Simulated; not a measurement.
Dissociation curve of NaH, singlet.

RKS-PBE = unnamed code with restricted PBE/aug-cc-pVTZ; UKS-PBE = unrestricted PBE/aug-cc-pVTZ; UKS-B3LYP = unrestricted B3LYP/aug-cc-pVTZ; FCI = full CI/aug-cc-pVTZ, frozen core.

Energies relative to the lowest point of each curve near equilibrium, in kcal/mol; the last columns give the error against full CI:

```csv
R / Å,RKS-PBE,UKS-PBE,UKS-B3LYP,FCI,RKS-PBE − FCI,UKS-PBE − FCI,UKS-B3LYP − FCI
1.41,22.7,22.7,22.4,26.2,-3.4,-3.4,-3.7
1.51,12.6,12.6,12.3,14.9,-2.3,-2.3,-2.7
1.62,5.6,5.6,5.3,7.0,-1.4,-1.4,-1.7
1.68,3.2,3.2,3.0,4.2,-1.0,-1.0,-1.3
1.74,1.6,1.6,1.4,2.3,-0.7,-0.7,-0.9
1.81,0.4,0.4,0.3,0.8,-0.4,-0.4,-0.5
1.89,0.0,0.0,0.0,0.1,-0.1,-0.1,-0.1
1.94,0.1,0.1,0.2,0.0,0.1,0.1,0.2
1.99,0.4,0.4,0.6,0.2,0.2,0.2,0.4
2.08,1.4,1.4,1.8,1.0,0.4,0.4,0.7
2.23,4.1,4.1,4.7,3.5,0.6,0.6,1.2
2.37,7.3,7.3,8.1,6.5,0.8,0.8,1.6
2.57,12.3,12.3,13.5,11.4,0.9,0.9,2.1
2.86,19.6,19.6,21.4,18.7,0.9,0.9,2.7
3.12,25.8,25.5,27.2,24.9,0.9,0.6,2.3
3.47,33.1,31.3,33.0,31.9,1.2,-0.6,1.1
3.79,38.5,35.0,36.7,36.7,1.8,-1.7,-0.1
4.13,43.3,37.8,39.4,40.2,3.1,-2.4,-0.8
4.65,48.6,40.4,42.1,42.8,5.8,-2.4,-0.8
5.13,52.1,41.7,43.5,43.8,8.2,-2.1,-0.3
5.63,54.5,42.2,44.4,44.2,10.3,-2.0,0.2
6.62,57.4,42.2,45.2,44.4,13.0,-2.2,0.8
7.55,58.7,42.2,45.3,44.4,14.3,-2.2,0.9
```

RKS-PBE is furthest from FCI at 7.55 (14.3 kcal/mol, above); its mean absolute error over the points is 3.1 kcal/mol.

UKS-PBE is furthest from FCI at 1.41 (-3.4 kcal/mol, below); its mean absolute error over the points is 1.3 kcal/mol.

UKS-B3LYP is furthest from FCI at 1.41 (-3.7 kcal/mol, below); its mean absolute error over the points is 1.2 kcal/mol.

The restricted form behind RKS-PBE keeps the bonding electrons paired and can't separate into open-shell fragments. The unrestricted determinant behind UKS-PBE is spin-contaminated at 3.12 to 7.55 Å (<S²> up to 1.0, against 0.00 for a pure singlet). The unrestricted determinant behind UKS-B3LYP is spin-contaminated at 2.86 to 7.55 Å (<S²> up to 1.0, against 0.00 for a pure singlet).
